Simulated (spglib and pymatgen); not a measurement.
```
Ce(GeRu)2
1.0
   -2.13594     2.13594     4.98383
    2.13594    -2.13594     4.98383
    2.13594     2.13594    -4.98383
Ce Ge Ru
1 2 2
Direct
  0.00000   0.00000   0.00000
  0.63303   0.63303   0.00000
  0.36697   0.36697   0.00000
  0.25000   0.75000   0.50000
  0.75000   0.25000   0.50000
```

Question: Compute the reciprocal basis b1, b2, b3 (a_i·b_j = 2π δ_ij).

Answer: rows in 1/Å:
```
0.0000  1.4708  0.6304
1.4708  0.0000  0.6304
1.4708  1.4708  0.0000
```

Zone volume 2.727 Å⁻³.

Question: Reduce the Γ-centred 12×12×12 Monkhorst–Pack mesh by symmetry and time reversal: how many points are left?

Answer: 163 of 1728.

The structure is the DFT-relaxed one (GGA, GGA+U or r2SCAN) of Materials Project entry mp-22343. Worked out with spglib and pymatgen to 0.01 Å.
